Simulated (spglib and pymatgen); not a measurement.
SmAsPt: a form to analyse

SmAsPt: hexagonal, a = 4.3002 Å, b = 4.3002 Å, c = 15.7744 Å, α = 90.00°, β = 90.00°, γ = 120.00°.

**Question.** Give the spacings of the planes (3 1 -2) and (-2 1 3) and the angle between them.

**Answer.** d(3 1 -2) = 1.024 Å, d(-2 1 3) = 1.990 Å, angle between normals 135.3°; both lie in the zone [1 -1 1].

**Question.** Give the spacings of the planes (0 3 -2) and (-1 1 0) and the angle between them.

**Answer.** d(0 3 -2) = 1.226 Å, d(-1 1 0) = 3.724 Å, angle between normals 60.4°; both lie in the zone [223].

**Question.** Compute d for (-1 3 -1) and (232) and their interplanar angle.

**Answer.** d(-1 3 -1) = 1.402 Å, d(232) = 0.849 Å, angle between normals 43.9°; both lie in the zone [1 0 -1].

The structure is the DFT-relaxed one (GGA, GGA+U or r2SCAN) of Materials Project entry mp-1103143. (spglib and pymatgen; tolerance 0.01 Å.)
